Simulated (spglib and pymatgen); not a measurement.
Ba3(LiSn2)4: a form to analyse

An unreduced description of a crystal follows.

```
CELL_PARAMETERS angstrom
      0.00000     6.73430     0.00000
     -0.99277     6.73430     6.81129
      9.36202     3.36715     0.00000
ATOMIC_POSITIONS crystal
  Ba 0.27732 0.71794 0.53676
  Ba 0.26626 0.40573 0.18330
  Ba 0.25520 0.09352 0.82984
  Li 0.60953 0.27546 0.75730
  Li 0.92299 0.53600 0.60930
  Li 0.54726 0.90573 0.18330
  Li 0.98526 0.90573 0.18330
  Sn 0.48481 0.60300 0.88330
  Sn 0.04771 0.20846 0.48330
  Sn 0.84989 0.95035 0.92680
  Sn 0.57935 0.20846 0.48330
  Sn 0.95317 0.60300 0.88330
  Sn 0.94914 0.20599 0.21702
  Sn 0.58338 0.60547 0.14958
  Sn 0.68263 0.86111 0.43980
```

Question: Reduce this cell to its standard setting and name the space group.

Answer: Monoclinic, point group 2/m, Pearson symbol mS30; the primitive cell holds 15 atoms. Sites, in one of the equivalent choices of origin:

Space group C2/m (No. 12); a = 18.724 Å, b = 6.734 Å, c = 6.883 Å, α = 90.00°, β = 98.29°, γ = 90.00°

| atom | site | symmetry | x | y | z |
|---|---|---|---|---|---|
| Ba | 4i | m | 0.1767 | 0.5000 | 0.3122 |
| Ba | 2a | 2/m | 0.0000 | 0.0000 | 0.0000 |
| Li | 4i | m | 0.2130 | 0.0000 | 0.1303 |
| Li | 4h | 2 | 0.5000 | 0.2810 | 0.5000 |
| Sn | 8j | 1 | 0.3500 | 0.2342 | 0.1973 |
| Sn | 4i | m | 0.1282 | 0.0000 | 0.4554 |
| Sn | 4i | m | 0.4831 | 0.0000 | 0.1997 |

The structure is the DFT-relaxed one (GGA, GGA+U or r2SCAN) of Materials Project entry mp-30254. By spglib and pymatgen, symprec 0.01 Å.
